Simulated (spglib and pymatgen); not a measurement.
This cell was written in a non-standard basis with a shifted origin.

```yaml
crystal:
  lattice:
    - [-7.44185, -3.32954, 5.31786]
    - [-6.02299, 2.58656, 2.09919]
    - [-5.85209, -3.35040, -1.37882]
  atoms:
    - { symbol: Cs, position: [0.97006, 0.99324, 0.55045] }
    - { symbol: F, position: [0.68341, 0.99324, 0.12375] }
    - { symbol: F, position: [0.25671, 0.99324, 0.97715] }
    - { symbol: F, position: [0.68341, 0.99324, 0.55045] }
    - { symbol: F, position: [0.25671, 0.99324, 0.55045] }
    - { symbol: F, position: [0.68341, 0.56654, 0.55045] }
    - { symbol: F, position: [0.25671, 0.41994, 0.55045] }
    - { symbol: Mo, position: [0.47006, 0.99324, 0.55045] }
    - { symbol: Rb, position: [0.72006, 0.49324, 0.05045] }
    - { symbol: Rb, position: [0.22006, 0.49324, 0.05045] }
```

Determine the space group and list the independent atoms.

Cubic, point group m-3m, Pearson symbol cF40; the primitive cell holds 10 atoms. Sites, in one of the equivalent choices of origin:

Space group Fm-3m (No. 225); a = b = c = 9.734 Å, α = β = γ = 90.00°

| atom | site | symmetry | x | y | z |
|---|---|---|---|---|---|
| Cs | 4b | m-3m | 0.5000 | 0.5000 | 0.5000 |
| Rb | 8c | -43m | 0.2500 | 0.2500 | 0.2500 |
| Mo | 4a | m-3m | 0.0000 | 0.0000 | 0.0000 |
| F | 24e | 4m.m | 0.0000 | 0.0000 | 0.2133 |

Coordinates from mp-1111457 of the Materials Project (computed, not measured). Worked out with spglib and pymatgen to 0.01 Å.
